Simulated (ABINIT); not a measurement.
# WSe2 (P6_3/mmc): G0W0 with ABINIT, start to end

How does a plane-wave GW calculation on WSe2 (P6_3/mmc) run from the first input to the gap?

Program: ABINIT 10.8.3. Level of theory: PBE and many-body steps on it, plane waves. Results are calculated unless marked as measured.

Most raw output is cut from this account.

The database entry behind the starting cell differs from later determinations by our own check (a about 0.2 % long), so it need not match the best structure at ambient conditions.

## (1) Set-up

It takes space group P6_3/mmc (No. 194, hexagonal). The conventional cell has a = 3.290 Å, b = 3.290 Å, c = 12.970 Å, α = 90.00°, β = 90.00°, γ = 120.00°. Nearest to W lie 6 Se at 2.53 Å. Se has 3 W at 2.53 Å nearest. Farther neighbours and most contacts between anions are not listed.

Coordinates:

```cif
data_structure
_symmetry_space_group_name_H-M 'P6_3/mmc'
_symmetry_Int_Tables_number 194
_cell_length_a 3.2900
_cell_length_b 3.2900
_cell_length_c 12.9700
_cell_angle_alpha 90.000
_cell_angle_beta 90.000
_cell_angle_gamma 120.000
_cell_volume 121.58
loop_
_atom_site_label
_atom_site_type_symbol
_atom_site_symmetry_multiplicity
_atom_site_Wyckoff_symbol
_atom_site_fract_x
_atom_site_fract_y
_atom_site_fract_z
_atom_site_occupancy
W1 W 2 c 0.33333 0.66667 0.25000 1
Se1 Se 4 f 0.33333 0.66667 0.62100 1
```

The cell and positions come from the Crystallography Open Database and are kept as given unless a step says otherwise. Spin-orbit coupling is left out unless a step names it.

## (2) Ground state

This step: ABINIT 10.8.3; DFT, PBE, plane waves, norm-conserving pseudopotentials.

The ground-state density comes first.

run.abi reads:

```
acell 3*1.0 Angstrom
rprim 
  3.290000000028 -0.000000000007 0.000000000000
  -1.645000000008 2.849223578479 0.000000000000
  0.000000000000 0.000000000000 12.970000000000
ntypat 2
znucl 74 34
natom 6
typat 1 1 2 2 2 2
xred 
  0.333333333333 0.666666666667 0.250000000000
  0.666666666667 0.333333333333 0.750000000000
  0.333333333333 0.666666666667 0.621000000000
  0.666666666667 0.333333333333 0.121000000000
  0.333333333333 0.666666666667 0.879000000000
  0.666666666667 0.333333333333 0.379000000000
pp_dirpath "pseudos"
pseudos "W.upf, Se.upf"
ecut 58
ngkpt 6 6 2
nshiftk 1
shiftk 0 0 0
kptopt 1
chksymbreak 0
nband 69
occopt 1
tolvrs 1e-08
nstep 60
prtwf 0
indata_prefix "in"
outdata_prefix "out"
tmpdata_prefix "tmp"
```

Command:

```console
$ OMP_NUM_THREADS=1 mpirun -n 4 abinit run.abi > log
```

Elapsed: 4.2 min, on 4 MPI ranks of Arm Neoverse V2, shared host; peak memory 0.95 GiB.

This step gave:

- total energy: -40949.7471 eV
- gap: 0.9782 eV
- k of the valence top: 0, 0, 0
- k of the conduction bottom: 0.1667, 0.1667, 0
- least direct gap: 1.524 eV
- pressure: 3.730 GPa

The gap is indirect, with the least direct gap 0.55 eV higher.

The cutoff was set for levels, not for stress, so the pressure can be off by some GPa.

## (3) Empty states on the mesh, 3×3×1 mesh, 190 bands

The sums over transitions need many empty states on a uniform mesh; this step solves for them.

Edit run.abi of step 2 so:

```diff
@@ -19,3 +19,3 @@
 ecut 58
-ngkpt 6 6 2
+ngkpt 3 3 1
 nshiftk 1
@@ -24,7 +24,10 @@
 chksymbreak 0
-nband 69
-occopt 1
-tolvrs 1e-08
+iscf -2
+irdden 1
+istwfk *1
+nband 190
+nbdbuf 16
+tolwfr 1e-09
 nstep 60
-prtwf 0
+prtvol 0
 indata_prefix "in"
```

Command:

```console
$ OMP_NUM_THREADS=1 mpirun -n 3 abinit run.abi > log
```

The job ended after 2.5 min (3 MPI ranks; peak memory 0.51 GiB).

Numbers from this step:

* gap: 1.330 eV
* k of the valence top: 0, 0, 0
* k of the conduction bottom: 0.3333, 0.3333, 0
* least direct gap: 1.524 eV
* k points computed: 3
* lowest point of the top converged band, above the valence top: 43.62 eV

On this mesh the gap is 1.330 eV. The earlier step found 0.978 eV, so this mesh misses an edge.

## (4) Screening, 3×3×1 mesh, 174 bands, screening to 106.1 eV

The RPA dielectric matrix is built and inverted for each q.

This step: RPA screening on PBE, plane waves, norm-conserving pseudopotentials.

Edit run.abi of step 3 so:

```diff
@@ -24,10 +24,11 @@
 chksymbreak 0
-iscf -2
-irdden 1
 istwfk *1
-nband 190
-nbdbuf 16
-tolwfr 1e-09
-nstep 60
-prtvol 0
+occopt 1
+irdwfk 1
+optdriver 3
+nband 174
+ecuteps 3.9
+inclvkb 2
+awtr 1
+symchi 1
 indata_prefix "in"
```

Command:

```console
$ OMP_NUM_THREADS=1 mpirun -n 4 abinit run.abi > log
```

It took 1.8 min on 4 MPI ranks; peak memory 2.5 GiB.

Numbers from this step:

```yaml
eps_infinity_with_local_fields_on_this_mesh_along_the_program_s_q_direction: 18.87
the_same_without_local_fields: 21.01
plasma_frequency: 37.50 eV
plane_waves_in_the_screening_matrix: 291
```

Local fields lower ε∞ by 10 %. On a Γ-centred mesh this coarse the value itself is usually too large, while a short band sum pulls it down.

## (5) Self-energy, 3×3×1 mesh, 174 bands, screening to 106.1 eV

The self-energy is evaluated for the states that the input lists, and the levels follow from it, in one-shot runs by the linearised quasiparticle equation.

This step: G0W0 on PBE, plane waves, norm-conserving pseudopotentials.

Edit run.abi of step 4 so:

```diff
@@ -27,8 +27,17 @@
 irdwfk 1
-optdriver 3
+optdriver 4
 nband 174
+gwcalctyp 0
+ecutsigx 58
+symsigma 1
+nkptgw 2
+kptgw 
+  0.0000000000 0.0000000000 0.0000000000
+  0.3333333333 0.3333333333 0.0000000000
+bdgw 
+  61 64
+  61 64
 ecuteps 3.9
-inclvkb 2
-awtr 1
-symchi 1
+irdscr 1
+ppmodel 1
 indata_prefix "in"
```

The job ended after 13 s (4 MPI ranks; peak memory 1.9 GiB).

This step gave:

```
G0W0 gap on the points computed              : 1.901 eV
starting gap on the mesh                     : 1.330 eV
k of the valence top                         : 0, 0, 0
k of the conduction bottom                   : 0.3333, 0.3333, 0
Z at the valence top                         : 0.796
Z at the conduction bottom                   : 0.792
least direct G0W0 gap on the computed points : 2.141 eV
```

The gap on the mesh goes from 1.33 eV to 1.90 eV, a correction of +0.57 eV. The start differs from the 0.98 eV found before because the two sample other k points.

Limits: finite bands, cutoff and mesh; no spin-orbit coupling; coarse k mesh. v1 is the top filled band, c1 the lowest empty one. The levels before and after the correction (eV, zero at the valence-band top of each column):

|  | conduction bottom | valence top |
| --- | --- | --- |
| Kohn-Sham | 1.33 | 0.00 |
| G0W0 | 1.90 | 0.00 |

|  | level | energy (eV) |
| --- | --- | --- |
| Kohn-Sham | Γ v2 | -1.070 |
| Kohn-Sham | Γ v1 | 0.000 |
| Kohn-Sham | Γ c1-c2 | 2.641 |
| Kohn-Sham | (0.333 0.333 0) v2 | -0.440 |
| Kohn-Sham | (0.333 0.333 0) v1 | -0.194 |
| Kohn-Sham | (0.333 0.333 0) c1-c2 | 1.330 |
| G0W0 | Γ v2 | -1.548 |
| G0W0 | Γ v1 | 0.000 |
| G0W0 | Γ c1-c2 | 3.118 |
| G0W0 | (0.333 0.333 0) v2 | -0.563 |
| G0W0 | (0.333 0.333 0) v1 | -0.240 |
| G0W0 | (0.333 0.333 0) c1-c2 | 1.901 |

## (6) Where the time went

Times are wall times on the hardware named with each run, good to a factor of about two.

| step | time | share | memory (GiB) |
| --- | --- | --- | --- |
| ground state | 4.2 min | 48 % | 0.95 |
| empty states on the mesh | 2.5 min | 29 % | 0.51 |
| screening | 1.8 min | 21 % | 2.5 |
| self-energy | 13 s | 2 % | 1.9 |

## (7) Results

| Quantity | Value |
| --- | --- |
| PBE gap | 0.98 eV, indirect |
| G0W0 gap on the mesh | 1.90 eV |
| G0W0 gap over the zone (rigid shift) | 1.55 eV |
| GW settings | 3×3×1 mesh, 174 bands, screening to 106.1 eV, Godby-Needs plasmon pole |
| known limits | not at the basis limit; no spin-orbit coupling; coarse k mesh |

**Reading.** G0W0 moves the gap on the mesh from 1.33 eV to 1.90 eV (+0.57 eV), with Z of 0.80 and 0.79 at the edges. The mesh misses the band edges by 0.35 eV in all; a rigid shift gives 1.55 eV for the zone. Local fields lower the RPA ε∞ on this mesh from 21.01 to 18.87; a Γ-centred mesh this coarse tends to raise both, most where the direct gap is narrow, while a short band sum lowers them. Only 2 of the mesh's irreducible points were corrected, so a valley elsewhere could overtake. The dearest step here is «ground state». Bands and cutoff are finite, so the gap is not at the basis limit. The miss can reach some tenths of an eV and take either sign; the mesh is an error of its own. In the G0W0 run levels were corrected at 2 k points alone, so a gap called «on the mesh» is the least over those, and an edge elsewhere would be missed. A denser mesh or path gives a starting gap of 0.98 eV: the GW mesh misses a band edge, so its gaps are not the fundamental one. The 3×3×1 mesh is coarse for this cell, which bears on the long-range parts of exchange and screening. The many-body steps are scalar-relativistic: spin-orbit coupling is not in them.

[Paths, hosts, dates, memory and timing lines, banners, echoed tables and standing remarks are left out of the program output.]

[Logs are printed without paths, hosts, clocks, repeated set-up lines and the standing remarks that a program may print on its own settings, such as how far it seeks lower states.]

[Runs of the session that timed out or met a known fault of the program may be left out.]

[Hosts, paths, dates, database ids (printed as entryN), source tags and the programs' standing remarks are cut or masked in the printed files.]

[G0W0 gaps are taken among the corrected bands and points alone; a level outside them can change the order at an edge.]

[Where the unnamed code stands beside ABINIT at settings called matched, ABINIT's density can come from a denser mesh and the files from another edition; pairs whose starting gaps differed by over 0.03 eV were left out, so agreement reads better than it is.]
